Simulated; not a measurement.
Space group Fm-3m (No. 225); a = b = c = 5.2376 Å, α = β = γ = 90.00°

```tsv
atom	site	symmetry	x	y	z
As	4a	m-3m	0.0000	0.0000	0.0000
Ta	4b	m-3m	0.5000	0.5000	0.5000
```

Problem. Do the factor-group analysis of the Γ-point phonons.

Solution. Point group m-3m, 2 atoms in the primitive cell, 6 modes. Γ = 2T1u. Acoustic: T1u. IR active: T1u. Raman active: none. Silent: none. (Labels as in phonopy's character tables, standard setting.)

The structure was relaxed: r2SCAN, not spin-polarised, no dispersion term. This is a model phase: the elements were set into a structure type, and it need not exist. (spglib and pymatgen; tolerance 0.01 Å.)
